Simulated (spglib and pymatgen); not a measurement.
**ErNiGe$_{3}$ in Cmmm**

Space group Cmmm (No. 65); a = 4.093 Å, b = 21.565 Å, c = 4.071 Å, α = 90.00°, β = 90.00°, γ = 90.00°

| atom | site | symmetry | x | y | z |
|---|---|---|---|---|---|
| Er | 4j | m2m | 0.5000 | 0.3310 | 0.5000 |
| Ni | 4i | m2m | 0.0000 | 0.3888 | 0.0000 |
| Ge | 4i | m2m | 0.0000 | 0.2831 | 0.0000 |
| Ge | 4j | m2m | 0.5000 | 0.0574 | 0.5000 |
| Ge | 4i | m2m | 0.0000 | 0.0576 | 0.0000 |

Question: What layers does a cut along (100) meet, and what is the surface unit cell?

Answer: Surface mesh 4.071 Å × 21.565 Å, angle 90.0°, area 87.79 Å². The stacking repeats (up to a lateral shift) every 2.046 Å. Layers (atoms within 0.1 Å grouped), per mesh:

```json
[
 {"layer": "1", "height (Å)": "0.00", "atoms": "Er2 Ge6 Ni2", "gap to next (Å)": "2.05"}
]
```

The structure is the DFT-relaxed one (GGA, GGA+U or r2SCAN) of Materials Project entry mp-1078854. Worked out with spglib and pymatgen to 0.01 Å.
